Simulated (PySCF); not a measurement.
Gas-phase reaction: SnH2Cl2 + HCl = SnH3Cl + 2 Cl

Method: PySCF energies plus ideal-gas RRHO corrections (1 bar). † marks an energy on the PBE0/def2-TZVP geometry and frequencies; other levels use their own. MP2 freezes the core. Open shells (unrestricted): Cl (multiplicity 2, electronic degeneracy 6); the rest are closed-shell singlets. Spin-orbit splitting is ignored; it lowers the true energy and changes the entropy of Cl. B3LYP is the form with VWN-RPA correlation. Sn: scalar-relativistic def2 core potential, no spin-orbit coupling. SnH2Cl2, SnH3Cl: computed as isolated molecules; such fragments, hydroxides, amides, oligomers or adducts are transient or little studied in the gas. MP2 isn't extrapolated to the basis-set limit; its ΔH°(298 K) is 470.4 kJ in def2-SVP and 516.3 kJ in def2-TZVPP. The harmonic model lacks anharmonicity and excited electronic states, which grow with temperature; levels with a mode under 35 cm⁻¹ are left out. Soft modes under 120 cm⁻¹ make the harmonic entropy rough for SnH2Cl2.

| level | ΔE electronic, kJ | ΔH°(298 K), kJ | ΔS°(298 K), J/K | ΔG°(1400 K), kJ |
|---|---|---|---|---|
| B3LYP/def2-TZVP† | 480 | 477 | 111 | 318 |
| MP2/def2-SVP† | 474 | 470 | 111 | 312 |
| PBE/def2-SVP | 509 | 506 | 110 | 348 |
| PBE/def2-TZVP† | 516 | 513 | 111 | 354 |
| PBE0/def2-QZVP† | 507 | 503 | 111 | 345 |
| PBE0/def2-SVP† | 492 | 489 | 111 | 330 |
| PBE0/def2-TZVP | 503 | 500 | 111 | 341 |
ΔH° is lowest at MP2/def2-SVP† and highest at PBE/def2-TZVP†. No reference value is set beside these.
